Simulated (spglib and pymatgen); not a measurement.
```cif
data_Cd4Mo4O24P4
_chemical_formula_sum 'Cd4 Mo4 P4 O24'
_space_group_name_H-M_alt 'P21/c'
_space_group_IT_number 14
_space_group_name_Hall '-P 2ybc'
_cell_length_a 4.98770
_cell_length_b 8.67668
_cell_length_c 11.84036
_cell_angle_alpha 90.000
_cell_angle_beta 109.002
_cell_angle_gamma 90.000
loop_
_atom_site_label
_atom_site_type_symbol
_atom_site_symmetry_multiplicity
_atom_site_Wyckoff_symbol
_atom_site_fract_x
_atom_site_fract_y
_atom_site_fract_z
_atom_site_occupancy
Cd1 Cd 4 e 0.32850 0.17170 0.42400 1
Mo1 Mo 4 e 0.01120 0.08980 0.11390 1
P1 P 4 e 0.31860 0.44240 0.20940 1
O1 O 4 e 0.12780 0.39010 0.46520 1
O2 O 4 e 0.59030 0.48040 0.31110 1
O3 O 4 e 0.05950 0.53640 0.22310 1
O4 O 4 e 0.34280 0.48120 0.08600 1
O5 O 4 e 0.72190 0.21320 0.06180 1
O6 O 4 e 0.26120 0.26760 0.22390 1
```

Task: Which lines does a powder of this crystal give with Co Kα radiation (λ = 1.79026 Å)?

Result: Simulated powder pattern, Co Kα, λ = 1.79026 Å (kinematic, ideal powder, no thermal factors, no anomalous dispersion; the 30 strongest lines at most, above 1 %, up to 2θ = 90°):

```tsv
2θ (°)	I/Imax (%)	hkl
18.40	14	(002)
23.60	14	(-1 0 2)
23.99	65	(-1 1 1)
24.95	100	(110)
25.57	47	(021)
26.49	23	(-1 1 2)
29.06	65	(111)
30.26	20	(022)
31.81	72	(-1 2 1)
32.56	15	(120)
33.78	46	(-1 2 2)
35.32	38	(112)
36.64	69	(-1 0 4)
36.89	91	(023)
39.27	19	(014)
40.77	20	(032)
41.98	26	(-1 3 1)
44.08	18	(-2 1 2)
44.17	14	(-2 1 1)+(-1 2 4)
46.70	19	(-1 1 5)
50.34	14	(211)
51.54	16	(-1 2 5)
54.95	23	(221)
55.35	13	(-2 1 5)
56.30	32	(141)
57.34	13	(006)
62.14	14	(-2 1 6)
69.23	18	(-1 2 7)
69.42	16	(300)
70.78	16	(-3 2 3)
```

The structure is the DFT-relaxed one (GGA, GGA+U or r2SCAN) of Materials Project entry mp-553877. By spglib and pymatgen, symprec 0.01 Å.
